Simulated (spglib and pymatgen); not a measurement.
An unreduced description of a crystal follows.

```cif
data_Ba2Cu4O8Yb
_chemical_formula_sum 'Ba2 Cu4 O8 Yb1'
_space_group_name_H-M_alt 'P 1'
_space_group_IT_number 1
_cell_length_a 3.83237
_cell_length_b 14.59872
_cell_length_c 5.44236
_cell_angle_alpha 73.718
_cell_angle_beta 45.237
_cell_angle_gamma 82.458
loop_
_space_group_symop_operation_xyz
  'x, y, z'
loop_
_atom_site_label
_atom_site_type_symbol
_atom_site_fract_x
_atom_site_fract_y
_atom_site_fract_z
_atom_site_occupancy
Ba1 Ba 0.09714 0.46226 0.02253 1
Ba2 Ba 0.35794 0.98386 0.50093 1
Cu1 Cu 0.01534 0.29866 0.68613 1
Cu2 Cu 0.17034 0.60866 0.37613 1
Cu3 Cu 0.28474 0.83746 0.14733 1
Cu4 Cu 0.43974 0.14746 0.83733 1
O1 O 0.37424 0.01646 0.96833 1
O2 O 0.08084 0.42966 0.55513 1
O3 O 0.67454 0.61706 0.36773 1
O4 O 0.78104 0.83006 0.65473 1
O5 O 0.67404 0.61606 0.86873 1
O6 O 0.78054 0.82906 0.15573 1
O7 O 0.50754 0.28306 0.70173 1
O8 O 0.94754 0.16306 0.82173 1
Yb1 Yb 0.22754 0.72306 0.76173 1
```

**Question.** Determine the space group and list the independent atoms.

**Answer.** Orthorhombic, point group mmm, Pearson symbol oS30; the primitive cell holds 15 atoms. Sites, in one of the equivalent choices of origin:

Space group Cmmm (No. 65); a = 3.8324 Å, b = 27.8940 Å, c = 3.8642 Å, α = 90.00°, β = 90.00°, γ = 90.00°

| atom | site | symmetry | x | y | z |
|---|---|---|---|---|---|
| Ba | 4j | m2m | 0.5000 | 0.1304 | 0.5000 |
| Yb | 2c | mmm | 0.0000 | 0.5000 | 0.5000 |
| Cu | 4i | m2m | 0.0000 | 0.0572 | 0.0000 |
| Cu | 4i | m2m | 0.0000 | 0.2122 | 0.0000 |
| O | 4i | m2m | 0.0000 | 0.2800 | 0.0000 |
| O | 4i | m2m | 0.0000 | 0.4470 | 0.0000 |
| O | 4j | m2m | 0.5000 | 0.4465 | 0.5000 |
| O | 4i | m2m | 0.0000 | 0.1467 | 0.0000 |

Structure: Materials Project mp-15039, relaxed with DFT. By spglib and pymatgen, symprec 0.01 Å.
